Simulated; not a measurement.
A set of related cells and their band gap.

Cell A: BP (zinc blende, F-43m), 2 atoms in the cell, k-point mesh 14×14×14 on the run's own vectors.
```xyz
2
Lattice="0.0000 2.2740 2.2740 2.2740 0.0000 2.2740 2.2740 2.2740 0.0000" Properties=species:S:1:pos:R:3 pbc="T T T"
B      0.0000     0.0000     0.0000
P      3.4111     3.4111     3.4111
```

Cell B: BP (wurtzite, P6₃mc), 4 atoms in the cell; this is a cell whose start was taken from, or built on, an entry of a structure database, and that this text hasn't matched to a measured one, k-point mesh 12×12×6 on the run's own vectors.
```
BP
1.0
    3.19961     0.00000     0.00000
   -1.59980     2.77094     0.00000
    0.00000     0.00000     5.30535
B P
2 2
Direct
  0.66667   0.33333   0.50038
  0.33333   0.66667   0.00038
  0.66667   0.33333   0.87462
  0.33333   0.66667   0.37462
```

Cell C: BP (rock salt, Fm-3m), 2 atoms in the cell; this is a structure built by hand that this text hasn't matched to a measured one, k-point mesh 14×14×14 on the run's own vectors.
```xyz
2
Lattice="0.0000 2.1603 2.1603 2.1603 0.0000 2.1603 2.1603 2.1603 0.0000" Properties=species:S:1:pos:R:3 pbc="T T T"
B      0.0000     0.0000     0.0000
P      2.1603     2.1603     2.1603
```

All numbers come from an electronic-structure code, plane waves with PAW, its PAW set soft_1, cutoff 500 eV. The structures are at rest with PBE; other levels are single points on them. Neutral cells; Fermi-Dirac smearing of at most 0.05 eV in the solids, energies taken to zero width. The lattices are those relaxed with PBE, so at other levels the solids can be strained. A dispersion term ran beside these levels; it doesn't touch the electrons. Gaps are highest filled to lowest empty Kohn-Sham level on the run's k-point mesh, states of defects and surfaces included; edges off the mesh make the true gap smaller, and under 0.08 eV counts as none; a gap is called direct where the least direct separation is within 0.02 eV of it.

Question: What does r2SCAN give for the band gap of each cell (eV)?

Answer: 
```csv
cell,r2SCAN
A,1.43 (indirect)
B,1.23 (indirect)
C,none
```

With r2SCAN the value is lowest for C and highest for A.
